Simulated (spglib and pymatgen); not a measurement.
## KMnAs in P4/nmm

```cif
data_As2K2Mn2
_chemical_formula_sum 'K2 Mn2 As2'
_space_group_name_H-M_alt 'P4/nmm :1'
_space_group_IT_number 129
_space_group_name_Hall 'P 4ab 2ab -1ab'
_cell_length_a 4.37187
_cell_length_b 4.37187
_cell_length_c 7.97463
_cell_angle_alpha 90.000
_cell_angle_beta 90.000
_cell_angle_gamma 90.000
loop_
_space_group_symop_operation_xyz
  'x, y, z'
  '-y+1/2, x+1/2, z'
  '-x, -y, z'
  'y+1/2, -x+1/2, z'
  'x+1/2, -y+1/2, -z'
  '-y, -x, -z'
  '-x+1/2, y+1/2, -z'
  'y, x, -z'
  '-x+1/2, -y+1/2, -z'
  'y, -x, -z'
  'x+1/2, y+1/2, -z'
  '-y, x, -z'
  '-x, y, z'
  'y+1/2, x+1/2, z'
  'x, -y, z'
  '-y+1/2, -x+1/2, z'
loop_
_atom_site_label
_atom_site_type_symbol
_atom_site_symmetry_multiplicity
_atom_site_Wyckoff_symbol
_atom_site_fract_x
_atom_site_fract_y
_atom_site_fract_z
_atom_site_occupancy
K1 K 2 c 0.00000 0.50000 0.34714 1
Mn1 Mn 2 a 0.00000 0.00000 0.00000 1
As1 As 2 c 0.50000 0.00000 0.17074 1
```

Question: How many optical modes are there at Γ, of which symmetry, and which show in IR and Raman spectra?

Answer: Point group 4/mmm, 6 atoms in the primitive cell, 18 modes. Γ = 2A1g + B1g + 3Eg + 3A2u + 3Eu. Acoustic: A2u + Eu. IR active: 2A2u + 2Eu. Raman active: 2A1g + B1g + 3Eg. Silent: none. (Labels as in phonopy's character tables, standard setting.)

Question: State what symmetry allows for the dielectric, piezoelectric and elastic tensors.

Answer: 
| Item | Value |
|---|---|
| Point group | 4/mmm |
| Centre of inversion | yes |
| Chiral (Sohncke) group | no |
| Spontaneous polarisation | forbidden |
| Dielectric tensor | 2 independent; non-zero ε11, ε22, ε33 |
| Piezoelectric tensor | all zero |
| Elastic tensor | 6 independent; non-zero C11, C12, C13, C22, C23, C33, C44, C55, C66 |

(Cartesian frame: a along x, b in the xy plane; Voigt indices.)

Coordinates from mp-21847 of the Materials Project (computed, not measured). Worked out with spglib and pymatgen to 0.01 Å.
